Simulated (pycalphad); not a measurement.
Source of the numbers: pycalphad with the COST 507 light-alloy database (1999); pressure 1 atm. The data set is of 1999 and partly superseded. The system is extrapolated from its subsystems; higher-order compounds may be missing. Amounts are mole fractions of atoms.

Give the equilibrium state of Al-3.35Cu-5.45Zn (at.%) at 507 °C.

fcc, fraction 0.932, with 1.7 Cu, 3.9 Zn at.%; bcc, fraction 0.068, with 26.1 Cu, 26.4 Zn at.%.

Give the equilibrium state of Al-3.35Cu-5.45Zn (at.%) at 307 °C.

fcc, fraction 0.897, with 0.25 Cu, 4.9 Zn at.%; ALCU_THETA, fraction 0.079, with 33.1 Cu, no Zn at.%; bcc, fraction 0.024, with 21.0 Cu, 42.6 Zn at.%.

Database names, with the compositions (at.%) that they take in these runs: ALCU_THETA: Al 67 Cu 32. An entry "none" or "no" means that the model of the phase leaves that element out.
